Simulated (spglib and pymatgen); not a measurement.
Space group Cmce (No. 64); a = 7.1754 Å, b = 11.7844 Å, c = 14.6954 Å, α = 90.00°, β = 90.00°, γ = 90.00°

| atom | site | symmetry | x | y | z |
|---|---|---|---|---|---|
| Na | 8f | m.. | 0.0000 | 0.1805 | 0.1551 |
| Na | 8d | 2.. | 0.2466 | 0.0000 | 0.0000 |
| Mo | 8f | m.. | 0.0000 | 0.2534 | 0.4159 |
| Mo | 8e | .2. | 0.2500 | 0.4189 | 0.2500 |
| O | 8f | m.. | 0.0000 | 0.3612 | 0.4988 |
| O | 8f | m.. | 0.0000 | 0.1231 | 0.4710 |
| O | 8f | m.. | 0.0000 | 0.3787 | 0.2179 |
| O | 16g | 1 | 0.1997 | 0.0096 | 0.1618 |
| O | 16g | 1 | 0.2984 | 0.2686 | 0.1546 |

Q: Decompose the zone-centre vibrations into irreducible representations and say which are IR or Raman active.

A: Point group mmm, 44 atoms in the primitive cell, 132 modes. Γ = 18Ag + 15B1g + 14B2g + 19B3g + 13Au + 20B1u + 19B2u + 14B3u. Acoustic: B1u + B2u + B3u. IR active: 19B1u + 18B2u + 13B3u. Raman active: 18Ag + 15B1g + 14B2g + 19B3g. Silent: 13Au. (Labels as in phonopy's character tables, standard setting.)

Q: Which tensor components does the point group allow?

A: 
- Point group: mmm
- Centre of inversion: yes
- Chiral (Sohncke) group: no
- Spontaneous polarisation: forbidden
- Dielectric tensor: 3 independent; non-zero ε11, ε22, ε33
- Piezoelectric tensor: all zero
- Elastic tensor: 9 independent; non-zero C11, C12, C13, C22, C23, C33, C44, C55, C66

(Cartesian frame: a along x, b in the xy plane; Voigt indices.)

The structure is the DFT-relaxed one (GGA, GGA+U or r2SCAN) of Materials Project entry mp-19760. By spglib and pymatgen, symprec 0.01 Å.
